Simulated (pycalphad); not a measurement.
# Phase fractions of W-30.01Al (wt.%)

Computed with pycalphad from the COST 507 light-alloy database (1999), at 1 atm. These are 1990s assessments: newer ones move some temperatures and phases. Amounts are mole fractions of atoms. Diffusion is slow at the low end, where real alloys seldom reach equilibrium.

```csv
T (°C),liquid,bcc,AL2W,AL7W3,AL4W
1777,1.000,-,-,-,-
1677,0.985,0.015,-,-,-
1577,0.699,-,0.301,-,-
1477,0.581,-,0.419,-,-
1377,0.353,-,-,0.647,-
1277,-,0.085,-,-,0.915
1177,-,0.083,-,-,0.917
1077,-,0.081,-,-,0.919
977,-,0.080,-,-,0.920
877,-,0.078,-,-,0.922
777,-,0.077,-,-,0.923
677,-,0.076,-,-,0.924
577,-,0.074,-,-,0.926
477,-,0.073,-,-,0.927
377,-,0.072,-,-,0.928
277,-,0.071,-,-,0.929
```

Database names, with the compositions (at.%) that they take in these runs: AL2W: Al 67 W 33; AL7W3: Al 70 W 30; AL4W: Al 80 W 20.
